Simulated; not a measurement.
# Te on Pd(111): change of the work function, part 4 of 5

Wanted: Δφ(θ) for Te/Pd(111), starting from the hcp site.

Plane-wave DFT, LDA, built-in PAW.

So far, work function, upper face (eV): step 2 (the clean slab) 5.63; step 3 (37 atoms, coverage 0.111 ML, cell 3x3) 5.07; step 4 (17 atoms, coverage 0.25 ML, cell 2x2) 4.66; step 5 (18 atoms, coverage 0.5 ML, cell 2x2) 4.21.

### Step 6. Adsorbate added, k-mesh 12×12×1, coverage 1 ML

System of this step: Te/Pd(111). The cell holds 5 atoms: 4 Pd and 1 Te. Its edges and angles: a = 2.751 Å, b = 2.751 Å, c = 27.038 Å, α = 90.0°, β = 90.0°, γ = 60.0°. Vacuum lies along c.

Another coverage, to see how the dipoles act on each other as their distance changes.

input.yaml

```yaml
crystal:
  lattice:
    - [2.7506453788, 0.0, 0.0]
    - [1.3753226894, 2.3821287749, 0.0]
    - [0.0, 0.0, 27.0378770084]
  atoms:
    - { symbol: Pd, position: [0.0, 0.0, 0.332866371] }
    - { symbol: Pd, position: [0.3333333333, 0.3333333333, 0.415931049] }
    - { symbol: Pd, position: [0.6666666667, 0.6666666667, 0.4961548087] }
    - { symbol: Pd, position: [0.0, 0.0, 0.5770130566] }
    - { symbol: Te, position: [0.6666666667, 0.6666666667, 0.667133629] }
kpoints:
  mp_grid: { grid: [12, 12, 1] }
hamiltonian:
  xc: lda
scf:
  occupations: { method: fermi_dirac, width: 0.1 }
  convergence: { dr2_threshold: 1.0e-08 }
efield:
  axis: 3
  dipole_correction: true
  ramp_position: 0.97
  ramp_width: 0.06
relax:
  f_tol: 0.02
  max_steps: 60
  constraints: [{ sites: [0, 1] }]
output:
  bader: true
  write_potential: true
  write_density: true
  volumetric_format: npy
```

Command:

```sh
$ dft run input.yaml --threads 4 --pin off --max-ram 12288MiB --backend cpu --events-out ev --progress --plain --runs-dir out
```

Numbers of over 12 decimals in the logs are rounded to 6 here.

Log:

```text
[...]
Crystal: 5 atoms, lattice volume = 177.163 Å³
Basis set: ecut = 420 eV, 3469 PW (Γ)
Bands: 53, of which v1, the nominal top of the filled ones, is band 44 counted from 1 (43 counted from 0)
Symmetry: 6 space group operations
[...]
k-points: 19 of 144 (time reversal used)
[...]
- { symbol: Pd, position: [0.666667, 0.666667, 0.496735] }
[...]
- { symbol: Te, position: [0.666667, 0.666667, 0.663851] }
--- Bader charges: 5 sites ---
  site symbol  charge [e]  shift [e]
     0     Pd     -0.0308     0.0000
     1     Pd      0.0293     0.0000
     2     Pd     -0.0145     0.0000
     3     Pd     -0.1212     0.0001
     4     Te      0.1372     0.0001
  estimated error of the sums over rays = 2.5e-4 e
[key lines of the parts left out:]
SCF converged after 8 iterations
Free energy (F): -34203.427479 eV
Fermi energy:    6.098524 eV
Dipole field:    D = 0.081685 V/Å  (p = 0.079975 e·Å, saw-weighted, corrected)
Work function:   Φ+ = 3.4042 eV   Φ− = 5.6128 eV
```

Run time: 28 s. Hardware: 4 threads of Arm Neoverse V1, shared host; peak memory 0.54 GiB; 1.8 min of CPU time.

Relaxation path:

| step | energy less that of the first step (eV) | largest force component (eV/Å) |
| --- | --- | --- |
| 1 | 0.0000 | 0.7668 |
| 2 | -0.0194 | 0.7101 |
| 3 | -0.0562 | 0.0703 |
| 4 | -0.0565 | 0.0344 |
| 5 | -0.0566 | 0.0006 |

Forces are held to the 6 operations that the run works with; a distortion that breaks them can't arise in this run.

The atoms that moved most (Å):

| atom | dx | dy | dz | length |
| --- | --- | --- | --- | --- |
| Te5 | 0.000 | 0.000 | -0.089 | 0.089 |
| Pd4 | 0.000 | 0.000 | 0.082 | 0.082 |
| Pd3 | 0.000 | 0.000 | 0.016 | 0.016 |

The relaxed structure:

```xyz
5
Lattice="2.7506 0.0000 0.0000 1.3753 2.3821 0.0000 0.0000 0.0000 27.0379" Properties=species:S:1:pos:R:3
Pd    0.0000    0.0000    9.0000
Pd    1.3753    0.7940   11.2459
Pd    2.7506    1.5881   13.4307
Pd    0.0000    0.0000   15.6827
Te    2.7506    1.5881   17.9491
```

Running mean over 2.246 Å of the planar mean; the ramp of the sawtooth is left out. Electron's electrostatic potential energy less the Fermi level against z:

| z (Å) | electron's electrostatic potential energy less the Fermi level (eV) |
| --- | --- |
| 3.5 | 5.61 |
| 4.0 | 5.61 |
| 4.5 | 5.61 |
| 5.0 | 5.61 |
| 5.5 | 5.60 |
| 6.0 | 5.56 |
| 6.5 | 5.41 |
| 7.0 | 4.75 |
| 7.5 | 2.11 |
| 8.0 | -2.86 |
| 8.5 | -6.83 |
| 9.0 | -8.08 |
| 9.5 | -8.26 |
| 10.0 | -8.31 |
| 10.5 | -8.35 |
| 11.0 | -8.43 |
| 11.5 | -8.61 |
| 12.0 | -8.97 |
| 12.5 | -9.06 |
| 13.0 | -8.74 |
| 13.5 | -8.54 |
| 14.0 | -8.53 |
| 14.5 | -8.56 |
| 15.0 | -8.71 |
| 15.5 | -9.07 |
| 16.0 | -9.91 |
| 16.5 | -9.96 |
| 17.0 | -7.04 |
| 17.5 | -6.08 |
| 18.0 | -6.44 |
| 18.5 | -4.57 |
| 19.0 | -2.35 |
| 19.5 | -0.423 |
| 20.0 | 2.15 |
| 20.5 | 3.09 |
| 21.0 | 3.33 |
| 21.5 | 3.38 |
| 22.0 | 3.40 |
| 22.5 | 3.40 |
| 23.0 | 3.40 |
| 23.5 | 3.40 |

The relaxation took 5 steps and lowered the energy by 0.057 eV; the largest force on the free atoms ends at 6.2e-4 eV/Å.

The covered face has 3.40 eV, -2.22 eV against the clean one; the bare back face has moved by -0.04 eV, a measure of how thin the slab is.

### Step 7. Work function against coverage

This step: plane-wave DFT, LDA, built-in PAW; work function against coverage.

The runs are now put side by side.

This step gave:

| Property | Result |
| --- | --- |
| work function of the clean face | 5.628 eV |
| largest change of the work function | -2.224 eV |

Work function of the covered face against coverage:

| coverage (adsorbates/nm²) | work function of the covered face (eV) |
| --- | --- |
| 0.00 | 5.63 |
| 1.70 | 5.07 |
| 3.82 | 4.66 |
| 7.63 | 4.21 |
| 15.26 | 3.40 |

The dipole per adsorbate comes from the change of the cell's dipole. Coverage, by row:

| coverage (1/nm²) | coverage (ML) | work function (eV) | change (eV) | dipole per adsorbate, positive end outwards (debye) | mean height of the added atoms over the highest substrate atom (Å) |
| --- | --- | --- | --- | --- | --- |
| 1.696 | 0.1111 | 5.075 | -0.5537 | 0.84 | 1.851 |
| 3.815 | 0.25 | 4.665 | -0.9637 | 0.649 | 1.894 |
| 7.631 | 0.5 | 4.214 | -1.415 | 0.484 | 2.049 |
| 15.26 | 1 | 3.404 | -2.224 | 0.381 | 2.266 |

### Step 8. The slab at 0.25 ML, atoms frozen

This step: plane-wave DFT, LDA, built-in PAW.

System of this step: Te/Pd(111). The cell holds 17 atoms: 16 Pd and 1 Te. Cell: a = 5.501 Å, b = 5.501 Å, c = 27.038 Å, α = 90.0°, β = 90.0°, γ = 60.0°. Vacuum lies along c.

To see where the charge goes, the covered slab, the bare substrate and the adsorbate layer are each run at the same frozen positions and on the same grid.

input.yaml

```yaml
crystal:
  lattice:
    - [5.5012907577, 0.0, 0.0]
    - [2.7506453788, 4.7642575498, 0.0]
    - [0.0, 0.0, 27.0378770084]
  atoms:
    - { symbol: Pd, position: [0.0, 0.0, 0.332866371] }
    - { symbol: Pd, position: [0.1666666667, 0.1666666667, 0.415931049] }
    - { symbol: Pd, position: [0.3333333333, 0.3333333333, 0.4962261127] }
    - { symbol: Pd, position: [0.0, 0.0, 0.5779194911] }
    - { symbol: Pd, position: [0.0, 0.5, 0.332866371] }
    - { symbol: Pd, position: [0.1666666667, 0.6666666667, 0.415931049] }
    - { symbol: Pd, position: [0.3337729187, 0.8331135406, 0.4969024939] }
    - { symbol: Pd, position: [-0.008932973, 0.5044664865, 0.578531805] }
    - { symbol: Pd, position: [0.5, 0.0, 0.332866371] }
    - { symbol: Pd, position: [0.6666666667, 0.1666666667, 0.415931049] }
    - { symbol: Pd, position: [0.8331135406, 0.3337729187, 0.4969024939] }
    - { symbol: Pd, position: [0.5044664865, -0.008932973, 0.578531805] }
    - { symbol: Pd, position: [0.5, 0.5, 0.332866371] }
    - { symbol: Pd, position: [0.6666666667, 0.6666666667, 0.415931049] }
    - { symbol: Pd, position: [0.8331135406, 0.8331135406, 0.4969024939] }
    - { symbol: Pd, position: [0.5044664865, 0.5044664865, 0.578531805] }
    - { symbol: Te, position: [0.3333333333, 0.3333333333, 0.6485832928] }
kpoints:
  mp_grid: { grid: [6, 6, 1] }
hamiltonian:
  xc: lda
scf:
  occupations: { method: fermi_dirac, width: 0.1 }
  convergence: { dr2_threshold: 1.0e-08 }
efield:
  axis: 3
  dipole_correction: true
  ramp_position: 0.97
  ramp_width: 0.06
output:
  write_potential: true
  write_density: true
  volumetric_format: npy
```

Log:

```text
[...]
Crystal: 17 atoms, lattice volume = 708.651 Å³
Basis set: ecut = 420 eV, 13837 PW (Γ)
Bands: 183, of which v1, the nominal top of the filled ones, is band 152 counted from 1 (151 counted from 0)
Symmetry: 6 space group operations
[...]
k-points: 7 of 36 (time reversal used)
[...]
SCF iter   1: F=—  HF=-116337.235780 eV  |F-HF|=—  |Δ(HF+E_count)|=         —  Δρ=1.58e-2  dr2=1.50e1  ethr=1.77e-3  p=0.153 e·Å  D=3.90e-2 V/Å  ΔV_dip=-1.05 eV  dr2_dipole=3.40e0  V_vac-E_F(+/−)=4.11/5.17 eV  ⟨swp⟩=7.6  Hψ=5623  notcnv=0  defer=59
[...]
SCF iter  15: F=-116336.833802 eV  HF=-116336.833802 eV  |F-HF|=1.28e-9  |Δ(HF+E_count)|=   2.03e-8  Δρ=3.72e-7  dr2=1.95e-9  ethr=3.29e-12  p=0.138 e·Å  D=3.53e-2 V/Å  ΔV_dip=-0.95 eV  dr2_dipole=6.96e-11  V_vac-E_F(+/−)=4.66/5.62 eV  ⟨swp⟩=16.6  Hψ=4910  notcnv=0
SCF 1 converged in 15 iterations: F = -116336.833802 eV  dr2 = 1.95e-9
[...]
SCF converged after 15 iterations
Free energy (F): -116336.833802 eV
[...]
Internal energy: -116335.880498 eV  (E = F + TS)
E sigma→0 (E₀):  -116336.357150 eV
Entropy (-TS):   -0.953304 eV (-56.077 meV/atom)
Fermi energy:    3.721773 eV
Dipole field:    D = 0.035261 V/Å  (p = 0.138092 e·Å, saw-weighted, corrected)
Work function:   Φ+ = 4.6646 eV   Φ− = 5.6180 eV
[...]
--- Band table (eV; the first three rows and the last of 7) ---
  k-point 0: bands = [... 148 lower, 3.8416, 3.8778, 3.8778, 4.0506, 4.0506, 4.0544, 4.1217, 4.1217, ... 27 higher]
  k-point 1: bands = [... 148 lower, 3.6343, 3.7225, 3.7973, 3.7981, 3.8670, 3.8744, 3.9229, 4.1419, ... 27 higher]
  k-point 2: bands = [... 148 lower, 3.4436, 3.5663, 3.6239, 3.6331, 3.6944, 3.7921, 3.8595, 4.1085, ... 27 higher]
  k-point 6: bands = [... 148 lower, 3.4040, 3.4431, 3.4455, 3.4737, 3.4798, 3.4909, 3.4976, 3.5036, ... 27 higher]
```

It took 52 s on 4 threads; peak memory 2.8 GiB; 3.4 min of CPU time.

Reading the cycles: dr2 is the Hartree energy of the density residual (eV), the measure of convergence; HF is the Harris–Foulkes estimate of the energy, which meets the free energy F at convergence.

Numbers from this step:

```yaml
energy_at_zero_smearing: -116336.3572 eV
work_function_upper_face: 4.665 eV
work_function_lower_face: 5.618 eV
dipole_along_the_normal: 0.1381 e·Å
step_between_the_vacuum_levels: -0.9534 eV
```

The work function of the upper face is 4.66 eV.

### Step 9. The substrate of the 0.25 ML cell alone

System of this step: Te/Pd(111), substrate alone, atoms held. The cell holds 16 atoms: 16 Pd. Its edges and angles: a = 5.501 Å, b = 5.501 Å, c = 27.038 Å, α = 90.0°, β = 90.0°, γ = 60.0°. Vacuum lies along c.

The second part, atoms unmoved.

input.yaml: that of step 8 with these lines changed.

```diff
@@ -22,3 +22,2 @@
     - { symbol: Pd, position: [0.5044664865, 0.5044664865, 0.578531805] }
-    - { symbol: Te, position: [0.3333333333, 0.3333333333, 0.6485832928] }
 kpoints:
```

Log:

```text
[...]
Crystal: 16 atoms, lattice volume = 708.651 Å³
Basis set: ecut = 420 eV, 13837 PW (Γ)
Bands: 173, of which v1, the nominal top of the filled ones, is band 144 counted from 1 (143 counted from 0)
Symmetry: 6 space group operations
[...]
k-points: 7 of 36 (time reversal used)
[...]
SCF iter   1: F=—  HF=-109507.784742 eV  |F-HF|=—  |Δ(HF+E_count)|=         —  Δρ=1.33e-2  dr2=6.03e0  ethr=1.77e-3  p=-0.001 e·Å  D=-3.03e-4 V/Å  ΔV_dip=0.01 eV  dr2_dipole=1.18e-2  V_vac-E_F(+/−)=5.10/5.09 eV  ⟨swp⟩=7.6  Hψ=5382  notcnv=0  defer=37
[...]
SCF iter  13: F=-109507.491303 eV  HF=-109507.491303 eV  |F-HF|=3.42e-9  |Δ(HF+E_count)|=   1.33e-8  Δρ=6.36e-7  dr2=5.64e-9  ethr=3.47e-12  p=0.002 e·Å  D=5.73e-4 V/Å  ΔV_dip=-0.02 eV  dr2_dipole=1.07e-10  V_vac-E_F(+/−)=5.64/5.65 eV  ⟨swp⟩=16.7  Hψ=4983  notcnv=0
SCF 1 converged in 13 iterations: F = -109507.491303 eV  dr2 = 5.64e-9
[...]
SCF converged after 13 iterations
Free energy (F): -109507.491303 eV
[...]
Internal energy: -109506.395479 eV  (E = F + TS)
E sigma→0 (E₀):  -109506.943391 eV
Entropy (-TS):   -1.095824 eV (-68.489 meV/atom)
Fermi energy:    2.731038 eV
Dipole field:    D = 0.000581 V/Å  (p = 0.002274 e·Å, saw-weighted, corrected)
Work function:   Φ+ = 5.6358 eV   Φ− = 5.6515 eV
[...]
--- Band table (eV; the first three rows and the last of 7) ---
  k-point 0: bands = [... 140 lower, 2.8446, 3.0344, 3.0344, 3.0423, 3.0737, 3.0761, 3.0761, 3.1160, ... 25 higher]
  k-point 1: bands = [... 140 lower, 2.7182, 2.7571, 2.7598, 2.8363, 2.9088, 2.9184, 2.9284, 3.3836, ... 25 higher]
  k-point 2: bands = [... 140 lower, 2.4915, 2.5334, 2.6965, 2.7017, 2.7049, 2.7709, 2.8766, 2.9003, ... 25 higher]
  k-point 6: bands = [... 140 lower, 2.4898, 2.4987, 2.5200, 2.5288, 2.5353, 2.5384, 2.5425, 2.5844, ... 25 higher]
```

Elapsed: 44 s, on 4 threads; peak memory 2.6 GiB.

Numbers from this step:

```
energy at zero smearing   : -109506.9434 eV
work function, upper face : 5.636 eV
dipole along the normal   : 0.002274 e·Å
```

The work function of the upper face is 5.64 eV.

### Step 10. The adsorbate layer of the 0.25 ML cell alone

System of this step: Te/Pd(111), adsorbate layer alone, atoms held. The cell holds 1 atom: 1 Te. Its edges and angles: a = 5.501 Å, b = 5.501 Å, c = 27.038 Å, α = 90.0°, β = 90.0°, γ = 60.0°. Vacuum lies along c.

The third part; a free layer of atoms may carry a moment, so spin is on.

input.yaml, the sections that differ from step 9:

```yaml
crystal:
  lattice:
    - [5.5012907577, 0.0, 0.0]
    - [2.7506453788, 4.7642575498, 0.0]
    - [0.0, 0.0, 27.0378770084]
  atoms:
    - { symbol: Te, position: [0.3333333333, 0.3333333333, 0.6485832928], spin: 1.0 }
magnetization:
  spin_polarized: true
# kpoints, hamiltonian, scf, efield, output: as in step 9
```

Log:

```text
[...]
Crystal: 1 atoms, lattice volume = 708.651 Å³
Basis set: ecut = 420 eV, 13837 PW (Γ)
Bands: 13, of which v1, the nominal top of the filled ones, is band 8 counted from 1 (7 counted from 0)
Symmetry: 12 space group operations
k-points: 7 of 36
[...]
Starting moments: Σ|m| = 1 μB on 1 of 1 site
[...]
SCF iter  17: F=—  HF=-6824.202779 eV  |F-HF|=—  |Δ(HF+E_count)|=   3.57e-2  Δρ=1.71e-3 (↑3.39e-4 ↓1.71e-3)  dr2=2.08e-2  dr2_m=6.71e-3  M=1.999 μB ∫|m|=1.999 μB  β_m=1.20  ethr=8.10e-6  p=0.000 e·Å  D=1.41e-7 V/Å  ΔV_dip=-0.00 eV  dr2_dipole=3.19e-13  V_vac-E_F(+/−)=5.76/5.76 eV  ⟨swp⟩=3.0  Hψ=384  notcnv=0
[...]
spin-set hold released at iteration 17 (site moments' squared step at or under half its running peak, from the soft ceiling on): the magnetisation degrees of freedom join the quasi-Newton model from the next iteration; the mixer history was flushed
SCF iter  18: F=—  HF=-6824.218987 eV  |F-HF|=—  |Δ(HF+E_count)|=   1.62e-2  Δρ=1.32e-3 (↑4.48e-4 ↓1.32e-3)  dr2=3.45e-2  dr2_m=1.23e-3  M=1.999 μB ∫|m|=1.999 μB  β_m=1.20  ethr=8.10e-6  p=0.000 e·Å  D=1.95e-8 V/Å  ΔV_dip=-0.00 eV  dr2_dipole=8.32e-14  V_vac-E_F(+/−)=5.71/5.71 eV  ⟨swp⟩=3.5  Hψ=416  notcnv=0  κ⁻¹=1.0e0(r=1)
density mixer auto → broyden: no gap read (density of states about μ 1.76 of a free-electron gas's, 42 screened modes)
SCF iter  19: F=—  HF=-6824.221599 eV  |F-HF|=—  |Δ(HF+E_count)|=   2.61e-3  Δρ=1.72e-3 (↑4.05e-4 ↓1.72e-3)  dr2=4.97e-2  dr2_m=2.84e-3  M=1.999 μB ∫|m|=1.999 μB  β_m=1.20  ethr=8.10e-6  p=0.000 e·Å  D=5.25e-8 V/Å  ΔV_dip=-0.00 eV  dr2_dipole=8.00e-14  V_vac-E_F(+/−)=5.73/5.73 eV  ⟨swp⟩=2.0  Hψ=260  notcnv=0  κ⁻¹=3.6e-1(r=2)
[...]
SCF iter  24: F=-6824.210350 eV  HF=-6824.210350 eV  |F-HF|=4.63e-10  |Δ(HF+E_count)|=   3.85e-8  Δρ=3.78e-7 (↑3.78e-7 ↓3.66e-7)  dr2=1.85e-9  dr2_m=1.18e-11  M=1.999 μB ∫|m|=1.999 μB  ethr=3.38e-11  p=-0.000 e·Å  D=-1.37e-8 V/Å  ΔV_dip=0.00 eV  dr2_dipole=1.01e-19  V_vac-E_F(+/−)=5.65/5.65 eV  ⟨swp⟩=1.3  Hψ=473  notcnv=0
SCF 1 converged in 24 iterations: F = -6824.210350 eV  dr2 = 1.85e-9
[...]
this state was not tested for a lower state beside it, because the mixer in use, unlike msr1, does not test its closes by its own steps (another_mixer; see scf.mixing.algorithm and scf.lower_state_search)
SCF converged after 24 iterations
Magnetization: 1.9989 μB (8.9995 up, 7.0005 down)
Absolute magnetization: 2.0032 μB (∫|ρ↑−ρ↓|, with the PAW one-centre terms)
[...]
Per-site moments (μB) at R_I (Å): [(1.939372, 2.269282)]
Free energy (F): -6824.210350 eV
[...]
Internal energy: -6824.072864 eV  (E = F + TS)
E sigma→0 (E₀):  -6824.141607 eV
Entropy (-TS):   -0.137486 eV (-137.486 meV/atom)
Fermi energy:    -5.017262 eV
Dipole field:    D = -0.000000 V/Å  (p = -0.000000 e·Å, saw-weighted, corrected)
Work function:   Φ+ = 5.6514 eV   Φ− = 5.6514 eV
[...]
--- Band table (eV; the first three rows and the last of 14) ---
  k-point 0 ↑: bands = [... 4 lower, -41.1943, -15.2572, -6.0865, -5.6990, -5.6990, -0.8973, 0.4205, 0.5954, ... 1 higher]
  k-point 1 ↑: bands = [... 4 lower, -41.1942, -15.2486, -6.0634, -5.8445, -5.7292, -0.5679, 0.5355, 0.7959, ... 1 higher]
  k-point 2 ↑: bands = [... 4 lower, -41.1942, -15.2312, -6.1020, -6.0161, -5.7878, 0.1106, 0.7732, 1.2377, ... 1 higher]
  k-point 6 ↓: bands = [... 4 lower, -40.9769, -14.1419, -5.0674, -5.0674, -4.8678, 1.6791, 1.6791, 1.7942, ... 1 higher]
```

Run time: 8.1 s. Hardware: 4 threads; peak memory 0.81 GiB; 30 s of CPU time.

Numbers from this step:

```yaml
energy_at_zero_smearing: -6824.1416 eV
total_moment: 1.999 μB
site_moments: 1.939 μB
work_function_upper_face: 5.651 eV
dipole_along_the_normal: -5.26e-8 e·Å
```

Site moment by atom:

| atom | site moment (μB) |
| --- | --- |
| Te1 | 1.94 |

The free layer carries a moment of 2.0 μB a cell.

### Step 11. Density difference at 0.25 ML

This step: plane-wave DFT, LDA, built-in PAW; density difference on adsorption.

The densities of the parts are taken from that of the whole and averaged over planes; the first moment of what is left gives the step in the potential.

Numbers from this step:

```
largest charge moved                 : 0.004433 e/Å²
potential step from the moved charge : -0.9386 eV
```

The electron density difference oscillates, so the rows of the table below give means over windows of 1 Å about each position, cut where the curve ends. Its maxima inside the range that stand out by 2 % of the span (Å: e/Å³): 8.6: 7.7e-4, 9.3: 7.5e-4, 10.8: 0.00144, 11.5: 9.2e-4, 13.4: 0.00202, 14.1: 0.00438, 15.6: 0.0109, 16.6: 0.0123, 18.3: -6.5e-4. Its minima: 9.0: -7.6e-4, 9.9: -6.9e-4, 11.3: -0.00154, 13.0: -0.00116, 13.7: 6.1e-4, 14.9: -0.00778, 16.1: -0.0108, 17.7: -0.00495, 18.9: -0.00125.

Planar mean, whole system less its parts. Electron density difference against z; means over each step:

z (Å), electron density difference (e/Å³) and a bar from the least value:
```
        4     0.0000 ##############
        5     0.0000 ##############
        6     0.0000 ##############
        7     0.0000 ##############
        8    -0.0001 #############
        9     0.0002 ##############
       10    -0.0004 #############
       11     0.0002 ##############
       12     0.0004 ###############
       13     0.0000 #############
       14     0.0022 ####################
       15    -0.0048 
       16     0.0007 ###############
       17     0.0059 ##############################
       18    -0.0027 ######
       19    -0.0010 ###########
       20    -0.0003 #############
       21     0.0000 #############
       22     0.0000 ##############
       23     0.0000 ##############
```

The electrons moved below z oscillates, so the rows of the table below give means over windows of 1.41 Å about each position, cut where the curve ends. Its maxima inside the range that stand out by 2 % of the span (Å: e/Å²): 9.4: 9.8e-5, 11.0: 2.1e-4, 12.3: 2.5e-4, 14.4: 0.00246, 15.8: 3.3e-4, 17.2: 0.00443. Its minima: 8.3: -1.9e-4, 10.3: -3.1e-4, 11.4: -1.7e-4, 13.1: -2.7e-4, 15.3: -0.00290, 16.2: -0.00282.

Planar mean, whole system less its parts. The electrons moved below z by z; means over each step:

| z (Å) | electrons moved below z (e/Å²) |
| --- | --- |
| 3.52 | 1.3e-8 |
| 4.93 | 6.6e-7 |
| 6.34 | 9.0e-6 |
| 7.75 | -6.7e-5 |
| 9.16 | -2.8e-6 |
| 10.57 | -1.1e-4 |
| 11.98 | 1.2e-4 |
| 13.39 | 3.4e-4 |
| 14.80 | 1.4e-4 |
| 16.21 | -5.7e-4 |
| 17.62 | 0.00303 |
| 19.03 | 7.4e-4 |
| 20.44 | 4.8e-5 |
| 21.85 | 1.0e-6 |
| 23.26 | -2.3e-7 |

(Continued in part 5 of 5.)

[Logs are printed without paths, hosts, clocks, repeated set-up lines and the standing remarks that a program may print on its own settings, such as how far it seeks lower states.]

[Hosts, paths, dates, database ids (printed as entryN), source tags and the programs' standing remarks are cut or masked in the printed files.]

[Maps of the electrostatic potential energy from the program leave out the sawtooth potential of an applied field or a dipole correction, so their vacuum need not be flat; planar profiles and work functions include it.]
